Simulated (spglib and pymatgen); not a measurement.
K₂SnS₃ structure problem

This cell was written in a non-standard basis with a shifted origin.

```
CELL_PARAMETERS angstrom
      6.77196     0.00000     0.00000
      9.70332     6.88733     0.00000
      6.24714    -5.67942     7.80896
ATOMIC_POSITIONS crystal
  K  0.96625 0.29577 0.50821
  K  0.22757 0.96235 0.75803
  K  0.39877 0.78287 0.32619
  K  0.79505 0.47525 0.94005
  S  0.91624 0.74480 0.35323
  S  0.97997 0.05064 0.10152
  S  0.27758 0.51332 0.91301
  S  0.91475 0.87831 0.70026
  S  0.21385 0.20748 0.16472
  S  0.27907 0.37981 0.56598
  Sn 0.69566 0.87043 0.93937
  Sn 0.49816 0.38769 0.32687
```

Q: Find the space group, the conventional cell and the occupied Wyckoff positions.

A: Triclinic, point group -1, Pearson symbol aP12; the primitive cell holds 12 atoms. Sites, in one of the equivalent choices of origin:

Space group P-1 (No. 2); a = 6.7720 Å, b = 7.4852 Å, c = 8.2602 Å, α = 75.60°, β = 73.06°, γ = 66.94°

| atom | site | symmetry | x | y | z |
|---|---|---|---|---|---|
| K | 2i | 1 | 0.1487 | 0.4607 | 0.1931 |
| K | 2i | 1 | 0.5889 | 0.2084 | 0.6249 |
| Sn | 2i | 1 | 0.8536 | 0.0649 | 0.1938 |
| S | 2i | 1 | 0.1342 | 0.1821 | 0.5671 |
| S | 2i | 1 | 0.6552 | 0.3956 | 0.2201 |
| S | 2i | 1 | 0.2270 | 0.0468 | 0.0316 |

Coordinates from mp-1120733 of the Materials Project (computed, not measured). Worked out with spglib and pymatgen to 0.01 Å.
